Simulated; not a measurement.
Molecule: C6H13S, charge 0, multiplicity 2. It need not be the lowest isomer of its formula. 
Geometry from a B3LYP-D3(BJ)/def2-TZVP optimisation:
```
C
H 1 1.0916
H 1 1.0950 2 107.07
C 1 1.4871 2 111.19 3 -119.93
H 4 1.0849 1 118.82 2 -28.15
C 4 1.4889 5 117.97 1 171.40
H 6 1.0944 4 109.66 5 -178.80
H 6 1.0988 7 106.00 4 118.58
C 6 1.5378 7 109.46 8 116.16
H 9 1.0914 6 111.02 7 61.61
H 9 1.0918 10 107.68 6 -121.41
H 9 1.0922 10 108.25 11 -116.48
C 1 1.5435 2 108.14 3 116.58
H 13 1.0908 1 109.89 2 61.34
H 13 1.0919 14 107.32 1 -120.35
S 13 1.8196 14 105.09 15 -115.52
C 16 1.8127 13 100.44 14 168.21
H 17 1.0891 16 106.80 13 -175.18
H 17 1.0892 18 108.65 16 120.90
H 17 1.0906 18 108.79 19 119.50
```
Charge 0, spin multiplicity 2.

Total electronic energies in hartree. Cores are frozen in the correlated levels unless marked. Open shells are spin-unrestricted. Spin-orbit coupling is left out. No relativistic terms. CBS marks a two-point X^-3 extrapolation of the correlation energy; Hartree-Fock from the larger set. The bracket is a focal-point correction in the basis named.

| level | program | energy (Eh) |
|---|---|---|
| HF/cc-pV(D+d)Z | unnamed code | -632.28279 |
| PBE/def2-TZVPD | unnamed code | -634.18566 |
| B3LYP-D4/def2-TZVPD | unnamed code + dftd4 | … |
| PBE0-D3(BJ)/def2-TZVPD | unnamed code + dftd3 | -634.27985 |
| PBE0/def2-TZVPD | unnamed code | -634.26462 |
| r2SCAN0/def2-TZVPD | unnamed code | … |
| CAM-B3LYP/def2-TZVPD | unnamed code | -634.56298 |
| LC-wPBE-D3(BJ)/def2-TZVPD | unnamed code + dftd3 | -634.45558 |
| LC-wPBE/def2-TZVPD | unnamed code | -634.43925 |
| wB97X-V/def2-TZVPD | unnamed code | -634.57133 |
| RPA@PBE/cc-pV(T+d)Z | unnamed code | … |
| CCSD/STO-3G | unnamed code | -625.58480 |
| CCSD/6-31G | unnamed code | -632.77995 |
| CCSD(T)/6-31G | unnamed code | -632.79562 |
| RI-MP2/CBS(cc-pV(T+d)Z,cc-pV(Q+d)Z)+[CCSD(T)-MP2]/cc-pV(T+d)Z | unnamed code | -633.8547 |

Q: Complete the blanks.

A: 
- B3LYP-D4/def2-TZVPD, energy (Eh): -634.75182
- r2SCAN0/def2-TZVPD, energy (Eh): -634.50094
- RPA@PBE/cc-pV(T+d)Z, energy (Eh): -634.33794
